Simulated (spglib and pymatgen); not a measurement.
```cif
data_Cs8
_chemical_formula_sum 'Cs8'
_space_group_name_H-M_alt 'Pm-3n'
_space_group_IT_number 223
_space_group_name_Hall '-P 4n 2 3'
_cell_length_a 9.96463
_cell_length_b 9.96463
_cell_length_c 9.96463
_cell_angle_alpha 90.000
_cell_angle_beta 90.000
_cell_angle_gamma 90.000
loop_
_atom_site_label
_atom_site_type_symbol
_atom_site_symmetry_multiplicity
_atom_site_Wyckoff_symbol
_atom_site_fract_x
_atom_site_fract_y
_atom_site_fract_z
_atom_site_occupancy
Cs1 Cs 6 d 0.00000 0.25000 0.50000 1
Cs2 Cs 2 a 0.00000 0.00000 0.00000 1
```

### Question
Compute the powder pattern for Cu Kα radiation (λ = 1.54184 Å).

### Answer
Simulated powder pattern, Cu Kα, λ = 1.54184 Å (kinematic, ideal powder, no thermal factors, no anomalous dispersion; the 30 strongest lines at most, above 1 %, up to 2θ = 90°):

```
2θ (°)  d (Å)  I/Imax (%)          hkl
------  -----  ----------  -----------
17.80   4.982          32        (200)
19.92   4.456         100        (210)
21.85   4.068          80        (211)
31.09   2.877          11        (222)
32.39   2.764          30        (320)
33.65   2.663          53        (321)
36.05   2.491          22        (400)
40.48   2.228          16        (420)
41.53   2.174          29        (421)
42.55   2.124          14        (332)
49.24   1.850          27  (432)+(520)
50.14   1.819          17        (521)
51.91   1.762          15        (440)
55.32   1.661         7.8  (442)+(600)
56.15   1.638         6.0        (610)
56.97   1.616          17  (532)+(611)
61.75   1.502         4.5        (622)
62.53   1.485          13  (542)+(630)
63.30   1.469         8.3        (631)
64.82   1.438         5.2        (444)
68.56   1.369         9.9  (641)+(720)
69.29   1.356          13  (721)+(633)
74.35   1.276         7.9  (643)+(650)
75.06   1.266          10  (732)+(651)
79.28   1.208         4.4  (820)+(644)
79.98   1.200         8.7  (821)+(742)
80.67   1.191         4.3        (653)
85.51   1.136         7.5  (832)+(654)
86.20   1.128         3.7        (752)
87.57   1.114         7.2        (840)
```

The structure is the DFT-relaxed one (GGA, GGA+U or r2SCAN) of Materials Project entry mp-949029. Worked out with spglib and pymatgen to 0.01 Å.
